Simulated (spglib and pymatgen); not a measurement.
LaPrAl6 in P-6m2

Space group P-6m2 (No. 187); a = b = 6.632 Å, c = 4.616 Å, α = β = 90.00°, γ = 120.00°

| atom | site | symmetry | x | y | z |
|---|---|---|---|---|---|
| La | 1f | -6m2 | 0.6667 | 0.3333 | 0.5000 |
| Pr | 1c | -6m2 | 0.3333 | 0.6667 | 0.0000 |
| Al | 3k | mm2 | 0.1372 | 0.2744 | 0.5000 |
| Al | 3j | mm2 | 0.2728 | 0.1364 | 0.0000 |

Task: Expand the sites to the full conventional cell.

Result: 8 atoms, in fractional coordinates:

```csv
atom,x,y,z
La,0.6667,0.3333,0.5000
Pr,0.3333,0.6667,0.0000
Al,0.1372,0.2744,0.5000
Al,0.1372,0.8628,0.5000
Al,0.7256,0.8628,0.5000
Al,0.2728,0.1364,0.0000
Al,0.8636,0.1364,0.0000
Al,0.8636,0.7272,0.0000
```

Coordinates from mp-1222789 of the Materials Project (computed, not measured). Worked out with spglib and pymatgen to 0.01 Å.
